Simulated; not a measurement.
# Stack of 2H-MoS2 under 2H-WSSe, unshifted in a perpendicular field, part 2 of 4

Aim: how the stack of 2H-MoS2 under 2H-WSSe, unshifted screens a field along its normal, and what the field does to its bands. A positive field points along +c.

Plane-wave DFT, PBE-D3(BJ), built-in PAW (the session's first sound run).

So far. Step 2 (Relaxation): The lattice constant a goes from 3.215 to 3.186 Å.

## Step 3: Atoms held, field 0

A sawtooth potential applies the field, turning back in the middle of the vacuum. With the dipole correction the typed value is the field outside the slab. The induced dipole is small, so the SCF threshold is tight.

The cell differs from the one that the last finished run ended in (c 50.817 → 27.979 Å).

input.yaml

```yaml
crystal:
  lattice:
    - [3.1855608248, 0.0, 0.0]
    - [-1.5927804124, 2.7587765996, 0.0]
    - [0.0, 0.0, 27.9789332423]
  atoms:
    - { symbol: S, position: [0.3333333333, 0.6666666667, 0.3216705913] }
    - { symbol: Mo, position: [0.0, 0.0, 0.3773158413] }
    - { symbol: S, position: [0.3333333333, 0.6666666667, 0.4328910031] }
    - { symbol: Se, position: [0.3333333333, 0.6666666667, 0.5608615798] }
    - { symbol: W, position: [0.0, 0.0, 0.6227357962] }
    - { symbol: S, position: [0.3333333333, 0.6666666667, 0.6783294087] }
kpoints:
  mp_grid: { grid: [18, 18, 1] }
  band_path:
    path: [[0, 0, 0], [0.5, 0, 0], [0.33333333, 0.33333333, 0], [0, 0, 0]]
    npoints: 16
hamiltonian:
  xc: pbe
  dispersion: d3bj
scf:
  occupations: { method: fermi_dirac, width: 0.05 }
  convergence: { dr2_threshold: 1.0e-10 }
efield:
  axis: 3
  dipole_correction: true
  ramp_position: 0.97
  ramp_width: 0.06
  amplitude: 0
output:
  dos: { projected: true, e_range: [-6, 5] }
  bader: true
  write_potential: true
  write_density: true
  volumetric_format: npy
  elf: true
```

Launch:

```console
> dft run input.yaml --threads 4 --pin off --max-ram 6144MiB --backend cpu --events-out ev --progress --plain --runs-dir out
```

Numbers of over 12 decimals in the logs are rounded to 6 here.

The program printed:

```text
[...]
Crystal: 6 atoms, lattice volume = 245.886 Å³
Basis set: ecut = 420 eV, 4881 PW (Γ)
Bands: 38, of which v1, the nominal top of the filled ones, is band 31 counted from 1 (30 counted from 0)
Symmetry: 6 space group operations
[...]
k-points: 37 of 324 (time reversal used)
[...]
SCF iter   1: F=—  HF=-23522.919127 eV  |F-HF|=—  |Δ(HF+E_count)|=         —  Δρ=3.78e-3  dr2=5.37e-2  ethr=1.77e-3  p=-0.024 e·Å  D=-1.74e-2 V/Å  ΔV_dip=0.49 eV  dr2_dipole=3.88e-3  V_vac-E_F(+/−)=5.47/4.99 eV  ⟨swp⟩=9.9  Hψ=6956  notcnv=0
efield: sawtooth ramp at fractional position 0.9700 (set: `efield.ramp_position`, or a place that a band, a saddle search or an elastic batch's reference lends), width 0.0600; the density the first Hamiltonian is built on has a dipole p = -0.024 e·Å; the dipole correction subtracts the counter field D = -1.74e-2 V/Å, which shifts the + side's vacuum level by +0.49 eV against the − side's; the planar-averaged density in the ramp window peaks in size at 2.4e-5 e/Å³
[...]
SCF iter   2: F=—  HF=-23522.924508 eV  |F-HF|=—  |Δ(HF+E_count)|=   5.38e-3  Δρ=2.11e-3  dr2=1.58e-2  ethr=8.65e-5  p=-0.012 e·Å  D=-8.76e-3 V/Å  ΔV_dip=0.25 eV  dr2_dipole=6.51e-3  V_vac-E_F(+/−)=5.22/4.98 eV  ⟨swp⟩=2.3  Hψ=2435  notcnv=0  defer=51
[...]
SCF iter  14: F=-23522.926573 eV  HF=-23522.926573 eV  |F-HF|=4.37e-11  |Δ(HF+E_count)|=  2.26e-10  Δρ=1.17e-7  dr2=4.59e-11  ethr=1.00e-12  p=-0.032 e·Å  D=-2.39e-2 V/Å  ΔV_dip=0.67 eV  dr2_dipole=1.53e-12  V_vac-E_F(+/−)=5.35/4.69 eV  ⟨swp⟩=8.9  Hψ=4033  notcnv=0
SCF 1 converged in 14 iterations: F = -23522.926573 eV  dr2 = 4.59e-11
[...]
NSCF: frozen V_eff on 49 k-points
efield: sawtooth ramp at fractional position 0.9700 (kept from the solve that this one continues, or follows in the run), width 0.0600; the density the first Hamiltonian is built on has a dipole p = -0.032 e·Å; the dipole correction subtracts the counter field D = -2.39e-2 V/Å, which shifts the + side's vacuum level by +0.67 eV against the − side's; the planar-averaged density in the ramp window peaks in size at 5.2e-6 e/Å³
[...]
SCF converged after 14 iterations
Free energy (F): -23522.926573 eV
[...]
Internal energy: -23522.926562 eV  (E = F + TS)
E sigma→0 (E₀):  -23522.926567 eV
Entropy (-TS):   -0.000011 eV (-0.002 meV/atom)
Fermi energy:    2.599542 eV
Dipole field:    D = -0.023879 V/Å  (p = -0.032449 e·Å, saw-weighted, corrected)
Work function:   Φ+ = 5.3545 eV   Φ− = 4.6864 eV
Levels:          The Fermi level and band energies are counted from a zero that moves with the ramp; work functions are not
[...]
--- Band table (eV; the first three rows and the last of 37) ---
  k-point 0: bands = [... 27 lower, 1.1125, 1.1125, 1.4039, 2.0274, 4.0855, 4.0855, 4.3491, 4.3491, ... 3 higher]
  k-point 1: bands = [... 27 lower, 1.0365, 1.0577, 1.4157, 2.0088, 4.0174, 4.1688, 4.2203, 4.2956, ... 3 higher]
  k-point 2: bands = [... 27 lower, 0.8515, 0.9471, 1.3702, 1.9338, 3.9022, 3.9294, 4.1525, 4.3890, ... 3 higher]
  k-point 36: bands = [... 27 lower, -0.8354, -0.1749, 1.3054, 2.2216, 2.9694, 4.1978, 4.3821, 4.8594, ... 3 higher]
--- Bader charges: 6 sites ---
  site symbol  charge [e]  shift [e]
     0      S     -0.6205     0.0010
     1     Mo      1.2412     0.0020
     2      S     -0.6259     0.0010
     3     Se     -0.5191     0.0013
     4      W      1.2157     0.0038
     5      S     -0.6913     0.0025
  estimated error of the sums over rays = 4.3e-4 e
```

Run time: 25 s. Hardware: 4 threads of Intel Xeon 6975P-C (Granite Rapids), shared host; peak memory 0.86 GiB; 98 s of CPU time.

Reading the cycles: dr2 is the Hartree energy of the density residual (eV), the measure of convergence; HF is the Harris–Foulkes estimate of the energy, which meets the free energy F at convergence.

This step gave:

```yaml
dipole_along_the_normal: -0.03245 e·Å
gap_along_the_path: 0.7479 eV
smallest_direct_gap_along_the_path: 0.7479 eV
step_between_the_vacuum_levels: 0.6681 eV
ionisation_energy_upper_face: 5.733 eV
electron_affinity_upper_face: 4.985 eV
ionisation_energy_lower_face: 5.064 eV
gap_the_smaller_of_path_and_mesh: 0.7479 eV
```

Running mean over a fixed 2.8 Å (it still follows the layers) of the planar mean; the ramp of the sawtooth is left out. Electron's electrostatic potential energy less the Fermi level against z:

| z (Å) | electron's electrostatic potential energy less the Fermi level (eV) |
| --- | --- |
| 4 | 4.69 |
| 5 | 4.68 |
| 6 | 4.65 |
| 7 | 3.84 |
| 8 | -0.581 |
| 9 | -6.23 |
| 10 | -11.8 |
| 11 | -11.8 |
| 12 | -7.20 |
| 13 | -1.30 |
| 14 | 1.30 |
| 15 | -1.35 |
| 16 | -6.82 |
| 17 | -10.3 |
| 18 | -10.9 |
| 19 | -5.41 |
| 20 | 0.190 |
| 21 | 4.56 |
| 22 | 5.32 |
| 23 | 5.35 |
| 24 | 5.35 |

The density of states has structure finer than the step of the table below, so its rows give means over 0.2 eV, whole bins alone (the curve runs from -6 to 2.33 eV). Peaks (eV: height): -4.70: 13.7, -4.43: 12.8, -4.24: 8.79, -3.13: 8.77, -2.09: 9.27, 0.89: 8.69, 2.27: 9.87.

The density of states by energy, zero at the Fermi level of the run, which the smearing sets inside the gap; means over each step:

energy (eV), density of states (states/eV a cell) and a bar:
```
     -5.8        4.6 #####################
     -5.6        3.0 ##############
     -5.4        2.4 ###########
     -5.2        6.2 ############################
     -5.0        4.3 ####################
     -4.8        4.6 #####################
     -4.6        6.6 ##############################
     -4.4        6.4 #############################
     -4.2        4.0 ##################
     -4.0        3.6 ################
     -3.8        5.5 #########################
     -3.6        4.8 ######################
     -3.4        4.3 ####################
     -3.2        6.1 ############################
     -3.0        5.0 #######################
     -2.8        4.6 #####################
     -2.6        4.3 ###################
     -2.4        6.5 #############################
     -2.2        4.1 ###################
     -2.0        5.6 #########################
     -1.8        5.5 #########################
     -1.6        3.7 #################
     -1.4        2.1 #########
     -1.2        3.1 ##############
     -1.0        3.3 ###############
     -0.8        2.1 #########
     -0.6        1.2 #####
     -0.4        0.2 #
     -0.2        0.0 
      0.0        0.0 
      0.2        0.0 
      0.4        0.2 #
      0.6        0.8 ####
      0.8        4.5 ####################
      1.0        4.3 ###################
      1.2        5.2 #######################
      1.4        5.3 ########################
      1.6        4.1 ##################
      1.8        5.8 ##########################
      2.0        4.3 ###################
      2.2        5.4 ########################
```

Projected DOS per atom over height of the atomic layer and energy from the Fermi level. Layers: S Mo S Se W S from below.

Ten even steps from '0' (0.00 states/eV) to '9' (3.07 states/eV), each cell a mean:
```
131161
141140
282010
292000
030000
000000
000000
000010
000141
010131
041221
151322
313323
312122
434122
121233
121223
444111
221334
434111
111111
111233
```
Columns: height of the atomic layer (Å) from 9 to 19.0 (not evenly spaced); rows upwards: energy from the Fermi level (eV) from -5.96 to 2.32.

Electronic bands along the path, in eV, zero at the Fermi level of the run, which the smearing sets inside the gap:

| point | band 28 | band 29 | band 30 | band 31 | band 32 | band 33 | band 34 | band 35 |
| --- | --- | --- | --- | --- | --- | --- | --- | --- |
| Γ | -1.49 | -1.49 | -1.20 | -0.57 | 1.49 | 1.49 | 1.75 | 1.75 |
| halfway | -2.14 | -1.88 | -1.81 | -1.28 | 0.89 | 1.09 | 1.51 | 1.86 |
| M | -2.27 | -1.87 | -1.32 | -1.23 | 0.96 | 1.47 | 2.47 | 2.53 |
| halfway | -3.04 | -2.58 | -1.59 | -0.73 | 0.84 | 1.76 | 2.15 | 2.24 |
| K | -3.44 | -2.77 | -1.29 | -0.38 | 0.37 | 1.60 | 1.78 | 2.26 |
| halfway | -2.37 | -2.07 | -1.73 | -1.09 | 0.66 | 1.16 | 1.31 | 1.58 |
| Γ | -1.49 | -1.49 | -1.20 | -0.57 | 1.49 | 1.49 | 1.75 | 1.75 |

Valence density in the ca plane at fractional y = 0.667, with atoms of S and Se within 0.2 Å of it. It is the smooth field of the valence electrons, not physical close to the nuclei.

Ten steps, logarithmic in the rise over the least value, from '0' (0 e/Å³) to '9' (27 e/Å³), each cell a mean:
```
01111222111000000001111223211100000000000000
00111232111000000000111223211100000000000000
12221221222110000012221122222211000000000000
23332111233321000124542111223332100000000000
32232112332331000248973211233233100000000000
32232112332331000248973211233233100000000000
33332112233321000135642211223332100000000000
12222221222210000012222122222211000000000000
```
Columns run along c (16.0 Å, from fractional 0.31 to 0.88 of the cell), rows up along a (3.2 Å). Atoms in or near the plane, at fractional coordinates: S at (0.32, 0.33), S at (0.43, 0.33), Se at (0.56, 0.33), S at (0.68, 0.33).

ELF in the ca plane at fractional y = 0.667, with atoms of S and Se within 0.2 Å of it. It is the smooth field of the valence electrons, not physical close to the nuclei.

Values, 5 rows by 16 columns, each cell a mean:
```
0.00 0.00 0.00 0.00 0.00 0.01 0.09 0.25 0.22 0.25 0.25 0.10 0.02 0.18 0.30 0.25
0.00 0.00 0.00 0.00 0.00 0.09 0.44 0.62 0.31 0.28 0.61 0.44 0.09 0.54 0.59 0.27
0.00 0.00 0.00 0.00 0.03 0.40 0.88 0.59 0.53 0.46 0.58 0.84 0.27 0.80 0.57 0.39
0.00 0.00 0.00 0.00 0.03 0.47 0.91 0.40 0.54 0.47 0.39 0.87 0.30 0.78 0.44 0.39
0.00 0.00 0.00 0.00 0.01 0.19 0.68 0.77 0.41 0.35 0.76 0.66 0.16 0.73 0.70 0.33
```
Columns run along c (16.0 Å, from fractional 0.06 to 0.64 of the cell), rows up along a (3.2 Å). Atoms in or near the plane, at fractional coordinates: S at (0.32, 0.33), S at (0.43, 0.33), Se at (0.56, 0.33).

Electrostatic potential energy in the ca plane at fractional y = 0.667, with atoms of S and Se within 0.2 Å of it. With pseudopotentials it is smooth inside the atoms' cores, unlike the true potential.

Ten even steps from '0' (-35 eV) to '9' (8 eV), each cell a mean:
```
99886445788999999999888644678999999999999999
99886445789999999999888644578999999999999999
87777667777889999987678766777789999999999999
41147887621269999854446888862137999999999999
00006887301038999746654788720104899999999999
01006887301038999746754788720104899999999999
30047887510168999854445788751026999999999999
87777667776789999986567766777778999999999999
```
Columns run along c (16.0 Å, from fractional 0.31 to 0.88 of the cell; values clipped at the 3rd and 97th percentile), rows up along a (3.2 Å). Atoms in or near the plane, at fractional coordinates: S at (0.32, 0.33), S at (0.43, 0.33), Se at (0.56, 0.33), S at (0.68, 0.33).

The gap is 0.75 eV, with the valence edge 5.73 eV and the conduction edge 4.98 eV under the upper vacuum level. Spin-orbit coupling, left out in this run, matters for the bands of elements this heavy.

## Step 4: Atoms held, field 0.03 V/Å

Edit input.yaml of step 3 so:

```diff
@@ -28,6 +28,4 @@
   ramp_width: 0.06
-  amplitude: 0
+  amplitude: 0.03
 output:
-  dos: { projected: true, e_range: [-6, 5] }
-  bader: true
   write_potential: true
@@ -35,2 +33 @@
   volumetric_format: npy
-  elf: true
```

The program printed:

```text
[...]
Crystal: 6 atoms, lattice volume = 245.886 Å³
Basis set: ecut = 420 eV, 4881 PW (Γ)
Bands: 38, of which v1, the nominal top of the filled ones, is band 31 counted from 1 (30 counted from 0)
Symmetry: 6 space group operations
[...]
k-points: 37 of 324 (time reversal used)
[...]
k-point 0: bands = [... 27 lower, 1.1322, 1.1322, 1.3890, 2.0458, 4.0650, 4.0650, 4.3285, 4.3285, ... 3 higher]
  k-point 1: bands = [... 27 lower, 1.0562, 1.0717, 1.4048, 2.0277, 3.9968, 4.1483, 4.1997, 4.2750, ... 3 higher]
  k-point 2: bands = [... 27 lower, 0.8710, 0.9534, 1.3620, 1.9538, 3.8812, 3.9097, 4.1319, 4.3684, ... 3 higher]
  k-point 36: bands = [... 27 lower, -0.8504, -0.1583, 1.2849, 2.2412, 2.9489, 4.2178, 4.3629, 4.8396, ... 3 higher]
[key lines of the parts left out:]
SCF converged after 18 iterations
Free energy (F): -23522.925831 eV
Fermi energy:    2.599123 eV
Dipole field:    D = -0.012516 V/Å  (p = -0.017007 e·Å, saw-weighted, corrected)
```

Run time: 17 s. Hardware: 4 threads; peak memory 0.84 GiB; 65 s of CPU time.

The dipole is -0.0170 e·Å, 0.0154 e·Å from its value without field, and the gap 0.708 eV.

## Step 5: Atoms held, field -0.03 V/Å

Edit input.yaml of step 4 so:

```diff
@@ -28,3 +28,3 @@
   ramp_width: 0.06
-  amplitude: 0.03
+  amplitude: -0.03
 output:
```

The program printed:

```text
[...]
Crystal: 6 atoms, lattice volume = 245.886 Å³
Basis set: ecut = 420 eV, 4881 PW (Γ)
Bands: 38, of which v1, the nominal top of the filled ones, is band 31 counted from 1 (30 counted from 0)
Symmetry: 6 space group operations
[...]
k-points: 37 of 324 (time reversal used)
[...]
k-point 0: bands = [... 27 lower, 1.0926, 1.0926, 1.4186, 2.0093, 4.1061, 4.1061, 4.3698, 4.3698, ... 3 higher]
  k-point 1: bands = [... 27 lower, 1.0167, 1.0429, 1.4272, 1.9901, 4.0381, 4.1894, 4.2410, 4.3164, ... 3 higher]
  k-point 2: bands = [... 27 lower, 0.8319, 0.9399, 1.3794, 1.9138, 3.9228, 3.9496, 4.1731, 4.4097, ... 3 higher]
  k-point 36: bands = [... 27 lower, -0.8206, -0.1912, 1.3260, 2.2018, 2.9900, 4.1776, 4.4013, 4.8793, ... 3 higher]
[key lines of the parts left out:]
SCF converged after 18 iterations
Free energy (F): -23522.927778 eV
Fermi energy:    2.599911 eV
Dipole field:    D = -0.035234 V/Å  (p = -0.047877 e·Å, saw-weighted, corrected)
```

Run time: 18 s. Hardware: 4 threads; peak memory 0.84 GiB; 67 s of CPU time.

The dipole is -0.0479 e·Å, -0.0154 e·Å from its value without field, and the gap 0.788 eV.

## Step 6: Atoms held, field 0.15 V/Å

Edit input.yaml of step 5 so:

```diff
@@ -28,3 +28,3 @@
   ramp_width: 0.06
-  amplitude: -0.03
+  amplitude: 0.15
 output:
```

The program printed:

```text
[...]
Crystal: 6 atoms, lattice volume = 245.886 Å³
Basis set: ecut = 420 eV, 4881 PW (Γ)
Bands: 38, of which v1, the nominal top of the filled ones, is band 31 counted from 1 (30 counted from 0)
Symmetry: 6 space group operations
[...]
k-points: 37 of 324 (time reversal used)
[...]
k-point 0: bands = [... 27 lower, 1.2093, 1.2093, 1.3279, 2.1212, 3.9832, 3.9832, 4.2469, 4.2469, ... 3 higher]
  k-point 1: bands = [... 27 lower, 1.1143, 1.1330, 1.3717, 2.1048, 3.9148, 4.0665, 4.1181, 4.1935, ... 3 higher]
  k-point 2: bands = [... 27 lower, 0.9469, 0.9661, 1.3418, 2.0342, 3.7948, 3.8337, 4.0502, 4.2869, ... 3 higher]
  k-point 36: bands = [... 27 lower, -0.9101, -0.0902, 1.2036, 2.3179, 2.8675, 4.2854, 4.2958, 4.7605, ... 3 higher]
[key lines of the parts left out:]
SCF converged after 18 iterations
Free energy (F): -23522.927501 eV
Fermi energy:    2.596947 eV
Dipole field:    D = 0.033045 V/Å  (p = 0.044903 e·Å, saw-weighted, corrected)
```

It took 18 s on 4 threads; peak memory 0.84 GiB.

The dipole is 0.0449 e·Å, 0.0774 e·Å from its value without field, and the gap 0.550 eV.

## Step 7: Single point, field 0.25 V/Å

Edit input.yaml of step 6 so:

```diff
@@ -28,3 +28,3 @@
   ramp_width: 0.06
-  amplitude: 0.15
+  amplitude: 0.25
 output:
```

The program printed:

```text
[...]
Crystal: 6 atoms, lattice volume = 245.886 Å³
Basis set: ecut = 420 eV, 4881 PW (Γ)
Bands: 38, of which v1, the nominal top of the filled ones, is band 31 counted from 1 (30 counted from 0)
Symmetry: 6 space group operations
[...]
k-points: 37 of 324 (time reversal used)
[...]
k-point 0: bands = [... 27 lower, 1.2696, 1.2696, 1.2781, 2.1833, 3.9173, 3.9173, 4.1816, 4.1816, ... 3 higher]
  k-point 1: bands = [... 27 lower, 1.1257, 1.1932, 1.3660, 2.1679, 3.8485, 4.0003, 4.0528, 4.1285, ... 3 higher]
  k-point 2: bands = [... 27 lower, 0.9592, 1.0064, 1.3424, 2.0992, 3.7233, 3.7740, 3.9842, 4.2217, ... 3 higher]
  k-point 36: bands = [... 27 lower, -0.9559, -0.0340, 1.1384, 2.3779, 2.8023, 4.2222, 4.3568, 4.6965, ... 3 higher]
[key lines of the parts left out:]
SCF converged after 18 iterations
Free energy (F): -23522.934583 eV
Fermi energy:    2.594574 eV
Dipole field:    D = 0.071246 V/Å  (p = 0.096812 e·Å, saw-weighted, corrected)
```

It took 17 s on 4 threads; peak memory 0.85 GiB.

The dipole is 0.0968 e·Å, 0.129 e·Å from its value without field, and the gap 0.424 eV.

## Step 8: Atoms held, field -0.25 V/Å

Edit input.yaml of step 7 so:

```diff
@@ -28,4 +28,6 @@
   ramp_width: 0.06
-  amplitude: 0.25
+  amplitude: -0.25
 output:
+  dos: { projected: true, e_range: [-6, 5] }
+  bader: true
   write_potential: true
@@ -33 +35,2 @@
   volumetric_format: npy
+  elf: true
```

The program printed:

```text
[...]
Crystal: 6 atoms, lattice volume = 245.886 Å³
Basis set: ecut = 420 eV, 4881 PW (Γ)
Bands: 38, of which v1, the nominal top of the filled ones, is band 31 counted from 1 (30 counted from 0)
Symmetry: 6 space group operations
[...]
k-points: 37 of 324 (time reversal used)
[...]
k-point 36: bands = [... 27 lower, -0.7285, -0.2911, 1.4768, 2.0528, 3.1413, 4.0261, 4.5346, 5.0226, ... 3 higher]
--- Bader charges: 6 sites ---
  site symbol  charge [e]  shift [e]
     0      S     -0.6091     0.0010
     1     Mo      1.2413     0.0020
     2      S     -0.6341     0.0010
     3     Se     -0.5105     0.0013
     4      W      1.2149     0.0038
     5      S     -0.7025     0.0025
  estimated error of the sums over rays = 4.2e-4 e
[key lines of the parts left out:]
SCF converged after 18 iterations
Free energy (F): -23522.950745 eV
Fermi energy:    2.601397 eV
Dipole field:    D = -0.118388 V/Å  (p = -0.160871 e·Å, saw-weighted, corrected)
```

The job ended after 28 s (4 threads; peak memory 0.85 GiB).

The dipole is -0.161 e·Å, -0.128 e·Å from its value without field, and the gap 1.088 eV.

(Continued in part 3 of 4.)

[Logs are printed without paths, hosts, clocks, repeated set-up lines and the standing remarks that a program may print on its own settings, such as how far it seeks lower states.]

[Hosts, paths, dates, database ids (printed as entryN), source tags and the programs' standing remarks are cut or masked in the printed files.]

[Maps of the electrostatic potential energy from the program leave out the sawtooth potential of an applied field or a dipole correction, so their vacuum need not be flat; planar profiles and work functions include it.]

[The density of states shown here was stored with 400 of the rows of the run's finer table, so its peaks can read low, often by over a quarter, or be missed, and its means over a window can be off by a tenth or more.]
